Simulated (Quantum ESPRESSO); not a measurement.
Cs₂NaSbBr₆ (Fm-3m) under strain

```yaml
crystal:
  lattice:
    - [0.00000, 5.77670, 5.77670]
    - [5.77670, 0.00000, 5.77670]
    - [5.77670, 5.77670, 0.00000]
  atoms:
    - { symbol: Cs, position: [0.75000, 0.75000, 0.75000] }
    - { symbol: Cs, position: [0.25000, 0.25000, 0.25000] }
    - { symbol: Na, position: [0.50000, 0.50000, 0.50000] }
    - { symbol: Sb, position: [0.00000, 0.00000, 0.00000] }
    - { symbol: Br, position: [0.75579, 0.24421, 0.24421] }
    - { symbol: Br, position: [0.24421, 0.75579, 0.75579] }
    - { symbol: Br, position: [0.24421, 0.75579, 0.24421] }
    - { symbol: Br, position: [0.75579, 0.24421, 0.75579] }
    - { symbol: Br, position: [0.24421, 0.24421, 0.75579] }
    - { symbol: Br, position: [0.75579, 0.75579, 0.24421] }
```
The geometry is a computed Materials Project entry, not a measured one. It is Cs2NaSbBr6 in Fm-3m; whether this form has been observed was not checked. Stability against distortions was not tested.

Isotropic strain: all lattice vectors are scaled together, so the volume changes by about three times as much; fractional positions kept.

Method: field gradients by PBE PAW (JTH datasets; density from pw.x of a modified build of Quantum ESPRESSO, gradients reconstructed from it by a script), 30 Ha, k-mesh 4×4×4 through Γ. Values are those of the named site's first atom. Cores are frozen. Against all-electron runs on small test molecules, this scheme's |Vzz| missed by −5 % on Br. Cs, Na, Sb had no test against all-electron runs. Spin–orbit coupling is left out, a limit on Cs, Sb.

Unchanged cell: Vzz Br (a.u.) = 2.543.

How do these values move along the path (lattice scale factor: 0.98, 1.02)?


```tsv
lattice scale factor	Vzz Br (a.u.)
0.98	2.402
1	2.543
1.02	2.676
```
